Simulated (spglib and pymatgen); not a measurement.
Space group Cmcm (No. 63); a = 4.6667 Å, b = 16.5091 Å, c = 18.9990 Å, α = 90.00°, β = 90.00°, γ = 90.00°

```csv
atom,site,symmetry,x,y,z
Cs,4c,m2m,0.0000,0.5592,0.2500
Nd,8f,m..,0.0000,0.3094,0.0931
Ag,4c,m2m,0.0000,0.1595,0.7500
Ag,8f,m..,0.0000,0.0861,0.0303
Te,8f,m..,0.0000,0.0608,0.6192
Te,8f,m..,0.0000,0.6736,0.0728
Te,4c,m2m,0.0000,0.2466,0.2500
```

### Question
List the strongest reflections for Cu Kα radiation (λ = 1.54184 Å).

### Answer
Simulated powder pattern, Cu Kα, λ = 1.54184 Å (kinematic, ideal powder, no thermal factors, no anomalous dispersion; the 30 strongest lines at most, above 1 %, up to 2θ = 90°):

```csv
2θ (°),I/Imax (%),hkl
9.31,21,(002)
10.72,21,(020)
11.69,19,(021)
21.89,17,(112)
23.50,17,(042)
25.02,51,(130)
25.46,100,(131)
25.76,16,(043)
25.81,36,(025)
26.75,90,(132)
28.18,74,(006)
30.23,30,(026)
31.41,92,(134)
32.02,23,(045)
33.24,59,(150)
34.59,61,(152)
34.66,21,(116)
34.79,31,(027)
35.57,25,(063)
38.04,20,(136)
38.59,88,(200)
41.06,30,(155)
41.86,88,(137)
43.87,22,(080)
48.46,33,(206)
49.50,17,(175)
52.92,18,(227)
53.48,16,(263)
59.83,17,(280)
72.05,17,(337)
```

Structure: Materials Project mp-1190370, relaxed with DFT. Analysis: spglib and pymatgen, 0.01 Å.
